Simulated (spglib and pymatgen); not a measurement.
```cif
data_AlCu4Gd
_chemical_formula_sum 'Gd1 Al1 Cu4'
_space_group_name_H-M_alt 'P-6m2'
_space_group_IT_number 187
_space_group_name_Hall 'P -6 2'
_cell_length_a 5.14270
_cell_length_b 5.14270
_cell_length_c 4.01674
_cell_angle_alpha 90.000
_cell_angle_beta 90.000
_cell_angle_gamma 120.000
loop_
_atom_site_label
_atom_site_type_symbol
_atom_site_symmetry_multiplicity
_atom_site_Wyckoff_symbol
_atom_site_fract_x
_atom_site_fract_y
_atom_site_fract_z
_atom_site_occupancy
Gd1 Gd 1 a 0.00000 0.00000 0.00000 1
Al1 Al 1 e 0.66667 0.33333 0.00000 1
Cu1 Cu 1 c 0.33333 0.66667 0.00000 1
Cu2 Cu 3 k 0.00204 0.50102 0.50000 1
```

List the strongest reflections for Cu Kα1 radiation (λ = 1.54056 Å).

Simulated powder pattern, Cu Kα1, λ = 1.54056 Å (kinematic, ideal powder, no thermal factors, no anomalous dispersion; the 30 strongest lines at most, above 1 %, up to 2θ = 90°):

| 2θ (°) | d (Å) | I/Imax (%) | hkl |
|---|---|---|---|
| 19.92 | 4.454 | 8.5 | (1 0 -1 0) |
| 22.11 | 4.017 | 1.5 | (0001) |
| 29.93 | 2.983 | 77 | (1 0 -1 1) |
| 34.86 | 2.571 | 27 | (1 1 -2 0) |
| 40.47 | 2.227 | 53 | (2 0 -2 0) |
| 41.67 | 2.166 | 100 | (1 1 -2 1) |
| 45.11 | 2.008 | 27 | (0002) |
| 46.60 | 1.948 | 7.6 | (2 0 -2 1) |
| 49.76 | 1.831 | 1.8 | (1 0 -1 2) |
| 54.46 | 1.683 | 1.2 | (2 1 -3 0) |
| 58.24 | 1.583 | 12 | (1 1 -2 2) |
| 59.49 | 1.553 | 22 | (2 1 -3 1) |
| 62.19 | 1.491 | 28 | (2 0 -2 2) |
| 62.51 | 1.485 | 4.8 | (3 0 -3 0) |
| 67.17 | 1.393 | 23 | (3 0 -3 1) |
| 73.32 | 1.290 | 1.1 | (2 1 -3 2) |
| 73.61 | 1.286 | 17 | (2 2 -4 0) |
| 73.85 | 1.282 | 5.6 | (1 0 -1 3) |
| 80.36 | 1.194 | 4.8 | (3 0 -3 2) |
| 80.88 | 1.188 | 13 | (1 1 -2 3) |
| 81.45 | 1.181 | 8.7 | (3 1 -4 1) |
| 87.55 | 1.113 | 5.4 | (4 0 -4 0) |

Structure: Materials Project mp-1224679, relaxed with DFT. (spglib and pymatgen; tolerance 0.01 Å.)
